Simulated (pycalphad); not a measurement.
CALPHAD calculation (pycalphad, COST 507 light-alloy database (1999)), 1 atm. The database dates from 1999; later assessments differ in places, in temperatures and in the compounds included. Phase fractions are per mole of atoms.

Q: Compare equilibrium and Scheil-Gulliver solidification of Al-12.35Sn-1.92Zn (at.%).

A: Both start at the liquidus, 877 K. In full equilibrium the last liquid goes at 488 K (range 389 K), and at 480 K the alloy holds fcc + bct (Sn). With no diffusion in the solid (Scheil-Gulliver, steps of 2 K) the liquid lasts to an invariant point at 471 K (range 406 K), where the last 0.08 of it freezes; the solid then holds fcc 0.87, bct (Sn) 0.12, hcp (Zn) 0.01.

```json
[
 {"last step ahead of the change, T (K)": "877", "liquid left there": "1.00", "liquid composition there (at.%)": "12.4 Sn, 1.9 Zn", "solids forming below it": "fcc"},
 {"last step ahead of the change, T (K)": "483", "liquid left there": "0.14", "liquid composition there (at.%)": "90.4 Sn, 8.2 Zn", "solids forming below it": "bct (Sn) + fcc"},
 {"last step ahead of the change, T (K)": "471", "liquid left there": "0.08", "liquid composition there (at.%)": "85.4 Sn, 13.4 Zn", "solids forming below it": "bct (Sn) + fcc + hcp (Zn)"}
]
```
Solids once formed stay as they are in this model, so peritectic reactions do not proceed; the changes are located to one step.
